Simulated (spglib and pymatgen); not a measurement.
## Ba$_{14}$Na$_{14}$CaN$_{6}$ in Fm-3m

Space group Fm-3m (No. 225); a = 17.9242 Å, b = 17.9242 Å, c = 17.9242 Å, α = 90.00°, β = 90.00°, γ = 90.00°

| atom | site | symmetry | x | y | z |
|---|---|---|---|---|---|
| Na | 32f | .3m | 0.3285 | 0.3285 | 0.3285 |
| Na | 24d | m.mm | 0.0000 | 0.2500 | 0.2500 |
| Ba | 32f | .3m | 0.1061 | 0.1061 | 0.1061 |
| Ba | 24e | 4m.m | 0.0000 | 0.0000 | 0.2861 |
| Ca | 4a | m-3m | 0.0000 | 0.0000 | 0.0000 |
| N | 24e | 4m.m | 0.0000 | 0.0000 | 0.1440 |

### Question
How many optical modes are there at Γ, of which symmetry, and which show in IR and Raman spectra?

### Answer
Point group m-3m, 35 atoms in the primitive cell, 105 modes. Γ = 4A1g + 4Eg + 4T1g + 6T2g + 3A2u + 3Eu + 12T1u + 6T2u. Acoustic: T1u. IR active: 11T1u. Raman active: 4A1g + 4Eg + 6T2g. Silent: 4T1g + 3A2u + 3Eu + 6T2u. (Labels as in phonopy's character tables, standard setting.)

### Question
Which tensor components does the point group allow?

### Answer
- Point group = m-3m
- Centre of inversion = yes
- Chiral (Sohncke) group = no
- Spontaneous polarisation = forbidden
- Dielectric tensor = 1 independent; non-zero ε11, ε22, ε33
- Piezoelectric tensor = all zero
- Elastic tensor = 3 independent; non-zero C11, C12, C13, C22, C23, C33, C44, C55, C66

(Cartesian frame: a along x, b in the xy plane; Voigt indices.)

Structure: Materials Project mp-6645, relaxed with DFT. By spglib and pymatgen, symprec 0.01 Å.
